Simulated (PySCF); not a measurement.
Gas-phase reaction: 5 SiI2 + 2 ICl → 3 SiI4 + 2 SiCl

Method: PySCF energies plus ideal-gas RRHO corrections (1 bar). † marks an energy on the PBE0/def2-TZVP geometry and frequencies. Open shells (unrestricted): SiCl (multiplicity 2, electronic degeneracy 4); the rest are closed-shell singlets. Spin-orbit splitting is ignored; it lowers the true energy and changes the entropy of SiCl. B3LYP is the form with VWN-RPA correlation. I: scalar-relativistic def2 core potential, no spin-orbit coupling. The harmonic model lacks anharmonicity and excited electronic states, which grow with temperature; levels with a mode under 35 cm⁻¹ are left out. Soft modes under 120 cm⁻¹ make the harmonic entropy rough for SiI2, SiI4.

ΔH° and ΔS° at 298 K: B3LYP/def2-TZVP† -440 kJ, -381 J/K; BLYP/def2-TZVP† -350 kJ, -381 J/K; M06-2X/def2-TZVP† -531 kJ, -381 J/K.

**Question.** With the heat capacities included, give log10 K (1 bar) at 500, 600, 1400, 1600, 1800 K from B3LYP/def2-TZVP†, BLYP/def2-TZVP†, M06-2X/def2-TZVP†.

**Answer.** 
| T (K) | B3LYP/def2-TZVP† | BLYP/def2-TZVP† | M06-2X/def2-TZVP† |
|---|---|---|---|
| 500 | 26.2 | 16.9 | 35.7 |
| 600 | 18.7 | 10.9 | 26.6 |
| 1400 | -2.3 | -5.7 | 1.1 |
| 1600 | -4.2 | -7.1 | -1.2 |
| 1800 | -5.6 | -8.2 | -3.0 |
